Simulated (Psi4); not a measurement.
H4GeSe2 (SMILES [SeH][GeH2][SeH]), singlet, at a GFN2-xTB geometry; Psi4 with PBE/pcseg-1.

Input for Psi4:
```
memory 2 GB

molecule {
0 1
  Ge   -0.17931775   -0.83996716    0.03979528
  Se   -1.61972951    0.81418442    0.86998686
  Se    1.78851478    0.00372657   -0.91244906
  H     0.12355505   -1.76824354    1.20323960
  H    -0.84721247   -1.67626304   -1.03784771
  H    -1.38451657    1.70722197   -0.23467471
  H     2.10764291    0.80726025    0.23954818
}

set basis pcseg-1

energy('pbe')
print_variables()
```

The log (banner, timings and long lists left out):

```
   => Loading Basis Set <=

    Name: PCSEG-1
    Role: ORBITAL
    Keyword: BASIS

         ---------------------------------------------------------
                                   SCF
               by Justin Turney, Rob Parrish, Andy Simmonett
                          and Daniel G. A. Smith
                              RKS Reference
         ---------------------------------------------------------

  ==> Geometry <==

    Molecular point group: c1
    Full point group: C1

    Geometry (in Angstrom), charge = 0, multiplicity = 1:

       Center              X                  Y                   Z               Mass
    ------------   -----------------  -----------------  -----------------  -----------------
         GE          -0.180296855872    -0.849790877903     0.040973315027    73.921177761000
         SE          -1.620708615872     0.804360702097     0.871164895027    79.916521800000
         SE           1.787535674128    -0.006097147903    -0.911271024973    79.916521800000
         H            0.122575944128    -1.778067257903     1.204417635027     1.007825032230
         H           -0.848191575872    -1.686086757903    -1.036669674973     1.007825032230
         H           -1.385495675872     1.697398252097    -0.233496674973     1.007825032230
         H            2.106663804128     0.797436532097     0.240726215027     1.007825032230

  Running in c1 symmetry.

  Rotational constants: A =      0.17310  B =      0.02688  C =      0.02360 [cm^-1]
  Rotational constants: A =   5189.40810  B =    805.96962  C =    707.63345 [MHz]
  Nuclear repulsion =  739.326430976359006

  Charge       = 0
  Multiplicity = 1
  Electrons    = 104
  Nalpha       = 52
  Nbeta        = 52

  ==> Algorithm <==

  SCF Algorithm Type is DF.
  DIIS enabled.
  MOM disabled.
  Fractional occupation disabled.
  Guess Type is SAD.
  Energy threshold   = 1.00e-06
  Density threshold  = 1.00e-06
  Integral threshold = 1.00e-12

  ==> Primary Basis <==

  Basis Set: PCSEG-1
    Blend: PCSEG-1
    Number of shells: 45
    Number of basis functions: 101
    Number of Cartesian functions: 107
    Spherical Harmonics?: true
    Max angular momentum: 2

  ==> DFT Potential <==

   => LibXC <=

    Version 7.1.2
    S. Lehtola, C. Steigemann, M. J. T. Oliveira, and M. A. L. Marques,  SoftwareX 7, 1–5 (2018) (10.1016/j.softx.2017.11.002)

   => Composite Functional: PBE <=

    PBE GGA Exchange-Correlation Functional

[...]
   @DF-RKS iter   5: -6880.75495571639476   -2.76769e-02   2.75835e-04 DIIS/ADIIS
   @DF-RKS iter   6: -6880.75557271670732   -6.17000e-04   7.13916e-05 DIIS
   @DF-RKS iter   7: -6880.75561086240305   -3.81457e-05   1.26605e-05 DIIS
   @DF-RKS iter   8: -6880.75561218445910   -1.32206e-06   4.39383e-06 DIIS
   @DF-RKS iter   9: -6880.75561234180350   -1.57344e-07   6.93261e-07 DIIS
  Energy and wave function converged.

  ==> Post-Iterations <==

   Electrons on quadrature grid:
      Ntotal   =  103.9999516828 ; deviation = -4.832e-05

    Orbital Energies [Eh]
    ---------------------

    Doubly Occupied:

[...]
      52A     -0.214077

    Virtual:

[...]
     101A      2.233336

    Final Occupation by Irrep:
              A
    DOCC [    52 ]
    NA   [    52 ]
    NB   [    52 ]

  @DF-RKS Final Energy: -6880.75561234180350

   => Energetics <=

    Nuclear Repulsion Energy =            739.3264309763590063
    One-Electron Energy =              -11060.0022288306554401
    Two-Electron Energy =                3693.7327932471575878
    DFT Exchange-Correlation Energy =    -253.8126077346658747
    Empirical Dispersion Energy =           0.0000000000000000
    VV10 Nonlocal Energy =                  0.0000000000000000
    Total Energy =                      -6880.7556123418034986

Computation Completed

Properties will be evaluated at   0.000000,   0.000000,   0.000000 [a0]

Properties computed using the SCF density matrix

 Multipole Moments:

 ------------------------------------------------------------------------------------
     Multipole            Electronic (a.u.)      Nuclear  (a.u.)        Total (a.u.)
 ------------------------------------------------------------------------------------

 L = 1.  Multiply by 2.5417464519 to convert [e a0] to [Debye]
 Dipole X            :          0.2467686           -0.1924250            0.0543436
 Dipole Y            :          1.9480842           -1.9306698            0.0174143
 Dipole Z            :         -0.2174779            0.2315201            0.0140422
 Magnitude           :                                                    0.0587679

 ------------------------------------------------------------------------------------

  Variable Map:
  ----------------------------------------------------------------------------
[...]
  Array Variable Map:
  ----------------------------------------------------------------------------
[...]
[...]
```
